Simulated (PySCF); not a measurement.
Input file for PySCF: R-B3LYP/6-31G* on C5H8 (SMILES C1CC12CC2).

```python
from pyscf import gto, scf, dft, mp
from pyscf.data.elements import chemcore

mol = gto.M(
    atom='''
    C    -1.08254556    0.88308087   -0.47948875
    C    -1.38911820   -0.36288270    0.34687167
    C     0.00000033   -0.00001912   -0.00002384
    C     1.18354024   -0.67189244   -0.57401537
    C     1.28813121    0.15169314    0.70663105
    H    -1.33910008    0.86241693   -1.53147703
    H    -1.21406809    1.84615378   -0.00187350
    H    -1.72199782   -0.21817587    1.36725235
    H    -1.84702946   -1.20187697   -0.16237366
    H     1.62699139   -0.26027047   -1.47226015
    H     1.26081249   -1.74849750   -0.48527264
    H     1.80027498    1.10425414    0.64952445
    H     1.43410859   -0.38398379    1.63650541
    ''',
    basis='6-31g*',
    cart=True,
    charge=0, spin=0, verbose=3, max_memory=1800)
mf = dft.RKS(mol, xc='b3lyp')
mf.conv_tol = 1e-8
mf.max_cycle = 100
mf.kernel()
if not mf.converged:
    mf = mf.newton().run(mf.mo_coeff, mf.mo_occ)
```

Question: Give the final energy of this run.

Answer: -195.2712 hartree.
